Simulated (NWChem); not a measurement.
C$_{3}$H$_{7}$FSi; SMILES C=CC[SiH2]F

```xyz
12

Si    -0.4544    -0.9683     0.1009
F      0.2615    -2.4051    -0.1819
C      0.8212     0.4046    -0.0323
C      0.2167     1.6945     0.4221
C     -0.2796     2.6451    -0.3748
H     -1.5252    -0.7831    -0.9180
H     -1.0370    -1.0137     1.4725
H      1.6944     0.1280     0.5825
H      1.1579     0.4628    -1.0806
H      0.1428     1.8344     1.5082
H     -0.2370     2.5606    -1.4659
H     -0.7379     3.5479     0.0365
```
Atoms are numbered in this order, from 1.

Computed with NWChem. The geometry was optimised at PBE0/def2-SVP. No frequency run checked for a minimum. Total energies compare along this basis series because the functional is fixed.

```
level            basis functions  energy (Ha)  highest occupied level (eV)  orbital gap (eV)  dipole (D)
---------------  ---------------  -----------  ---------------------------  ----------------  ----------
PBE/pcseg-1                  109    -507.4338                        -6.32              5.15        1.51
PBE/aug-pcseg-1              182    -507.4459                        -6.35              5.02        1.46
PBE/pcseg-2                  252    -507.5998                        -6.33              5.03        1.46
PBE/STO-3G                    36    -501.2036                            ?                 ?           ?
PBE/def2-SVP                 109    -507.2261                        -6.19              5.19        1.32
```

Problem. Fill in the missing entries.

Solution. 
- PBE/STO-3G, highest occupied level (eV): -3.02
- PBE/STO-3G, orbital gap (eV): 5.48
- PBE/STO-3G, dipole (D): 0.15
